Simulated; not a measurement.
```cif
data_Rh12Si4
_chemical_formula_sum 'Si4 Rh12'
_space_group_name_H-M_alt 'Fm-3m'
_space_group_IT_number 225
_space_group_name_Hall '-F 4 2 3'
_cell_length_a 6.04668
_cell_length_b 6.04668
_cell_length_c 6.04668
_cell_angle_alpha 90.000
_cell_angle_beta 90.000
_cell_angle_gamma 90.000
loop_
_atom_site_label
_atom_site_type_symbol
_atom_site_symmetry_multiplicity
_atom_site_Wyckoff_symbol
_atom_site_fract_x
_atom_site_fract_y
_atom_site_fract_z
_atom_site_occupancy
Si1 Si 4 a 0.00000 0.00000 0.00000 1
Rh1 Rh 4 b 0.50000 0.50000 0.50000 1
Rh2 Rh 8 c 0.25000 0.25000 0.25000 1
```

Q: Decompose the zone-centre vibrations into irreducible representations and say which are IR or Raman active.

A: Point group m-3m, 4 atoms in the primitive cell, 12 modes. Γ = T2g + 3T1u. Acoustic: T1u. IR active: 2T1u. Raman active: T2g. Silent: none. (Labels as in phonopy's character tables, standard setting.)

Relaxed structure: PBE, not spin-polarised, no dispersion term. These elements were put into this structure type; it need not be a real phase. (spglib and pymatgen; tolerance 0.01 Å.)
